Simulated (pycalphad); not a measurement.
Phase fractions of Sn-5.377Al (wt.%)

Source of the numbers: pycalphad with the COST 507 light-alloy database (1999); pressure 1 atm. The data set is of 1999 and partly superseded. Phase fractions are per mole of atoms.

| T (K) | LIQUID | FCC_A1 | BCT_A5 |
|---|---|---|---|
| 650 | 0.884 | 0.116 | - |
| 630 | 0.868 | 0.132 | - |
| 610 | 0.856 | 0.144 | - |
| 590 | 0.845 | 0.155 | - |
| 570 | 0.836 | 0.164 | - |
| 550 | 0.829 | 0.171 | - |
| 530 | 0.823 | 0.177 | - |
| 510 | 0.818 | 0.182 | - |
| 490 | - | 0.193 | 0.807 |
| 470 | - | 0.195 | 0.805 |
| 450 | - | (withheld) | (withheld) |
| 430 | - | (withheld) | (withheld) |
| 410 | - | 0.198 | 0.802 |
| 390 | - | 0.199 | 0.801 |
| 370 | - | 0.199 | 0.801 |
| 350 | - | 0.199 | 0.801 |
| 330 | - | 0.200 | 0.800 |
| 310 | - | 0.200 | 0.800 |

Problem. What belongs in the gaps?

Solution. 
- 450, FCC_A1: 0.196
- 450, BCT_A5: 0.804
- 430, FCC_A1: 0.197
- 430, BCT_A5: 0.803

FCC_A1 is fcc; BCT_A5 is bct (Sn).
